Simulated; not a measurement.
This concerns the energy of the reaction as written. Reaction: cell B → cell A. Negative: the products are lower in energy.

Cell A: a sheet of composition MoS2, 3 atoms, hexagonal cell of 3.48 Å (10.5 Å²), symmetry P-6m2, 3.0 Å thick under 16 Å of vacuum, in-plane vectors held at the given values, so it may be strained; planes from bottom to top: S | Mo | S; a model cell; partly filled levels (a metallic host or states in the gap) with PBE; spin state with PBE: run without spin, k-point mesh 10×10×1.
```yaml
crystal:
  lattice:
    - [3.47710, 0.00000, 0.00000]
    - [-1.73855, 3.01126, 0.00000]
    - [0.00000, 0.00000, 19.01227]
  atoms:
    - { symbol: Mo, position: [0.66667, 0.33333, 0.50000] }
    - { symbol: S, position: [0.33333, 0.66667, 0.42218] }
    - { symbol: S, position: [0.33333, 0.66667, 0.57782] }
```

Cell B: a sheet of composition MoS2, 3 atoms, hexagonal cell of 3.16 Å (8.7 Å²), symmetry P-6m2, 3.1 Å thick under 16 Å of vacuum, in-plane vectors held at the given values, so it may be strained; planes from bottom to top: S | Mo | S; a model cell; spin state with PBE: run without spin, k-point mesh 11×11×1.
```
MoS2
1.0
    3.16100     0.00000     0.00000
   -1.58050     2.73751     0.00000
    0.00000     0.00000    19.01227
Mo S
1 2
Cartesian
  1.58050   0.91250   9.50613
  0.00000   1.82500   7.93575
  0.00000   1.82500  11.07652
```

All numbers come from an electronic-structure code, plane waves with PAW, its PAW set soft_1, cutoff 420 eV, 500 eV for r2SCAN. The structures are at rest with PBE, within the held lattices; other levels are single points on them. HSE06 runs on coarser k-point meshes, mended by the PBE difference between the two meshes. Neutral cells; Fermi-Dirac smearing of at most 0.05 eV in the solids, energies taken to zero width. The lattices are those relaxed with PBE or held as stated, so at other levels the solids can be strained, which adds to the spread. A dispersion term (D3(BJ), or D4 for r2SCAN) was computed beside these levels and is taken off wherever the name lacks it. Nuclei at rest; no vibrational terms. No Hubbard U is applied. Cell A has symmetry P-6m2 and got no random move, so less symmetric positions, which may lie lower, weren't tried. Cell B has symmetry P-6m2 and got no random move, so less symmetric positions, which may lie lower, weren't tried.

### Question
Estimate the value that PBE returns for this input.

### Answer
0.63 eV, for cell B → cell A.

### Question
How does the value move with the functional?

### Answer
| Method | value (eV) | less PBE |
|---|---|---|
| r2SCAN | 0.69 | 0.06 |
| HSE06 | 0.89 | 0.26 |

The levels span 0.26 eV, from PBE (0.63) to HSE06 (0.89).
